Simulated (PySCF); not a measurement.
Gas-phase reaction: BH2F + 2 H2O2 → BF(OH)2 + 2 H2O

Method: PySCF energies plus ideal-gas RRHO corrections (1 bar). S°(298 K) at PBE0/def2-TZVP differs from the NASA 1993 table for H2O2 (-8 J/mol/K); whether the harmonic model or the table's entry is off was not settled. † marks an energy on the PBE0/def2-TZVP geometry and frequencies; other levels use their own. 6-31G* has spherical d functions here. All species are closed-shell singlets. No R ln 2 is added for the mirror-image form of H2O2. BH2F, BF(OH)2: computed as isolated molecules; such fragments, hydroxides, amides, oligomers or adducts are transient or little studied in the gas. The harmonic model lacks anharmonicity and excited electronic states, which grow with temperature; levels with a mode under 35 cm⁻¹ are left out. Internal rotation in H2O2, BF(OH)2 is treated as a harmonic vibration of one conformer, which makes the entropy rough.

ΔH° and ΔS° at 298 K: BLYP/def2-TZVP† -874 kJ, -23 J/K; HF/6-31G* -932 kJ, -23 J/K; PBE/def2-SVP -877 kJ, -25 J/K; PBE/def2-TZVP† -886 kJ, -23 J/K; ωB97X-V/def2-TZVP† -911 kJ, -23 J/K.

Question: With the heat capacities included, give log10 K (1 bar) at 500, 600, 800, 1400, 1600 K from BLYP/def2-TZVP†, HF/6-31G*, PBE/def2-SVP, PBE/def2-TZVP†, ωB97X-V/def2-TZVP†.

Answer: 
```csv
T (K),BLYP/def2-TZVP†,HF/6-31G*,PBE/def2-SVP,PBE/def2-TZVP†,ωB97X-V/def2-TZVP†
500,90.1,96.2,90.4,91.5,94.0
600,75.0,80.0,75.2,76.1,78.2
800,56.0,59.8,56.1,56.8,58.4
1400,31.6,33.8,31.6,32.1,33.0
1600,27.6,29.5,27.5,28.0,28.8
```
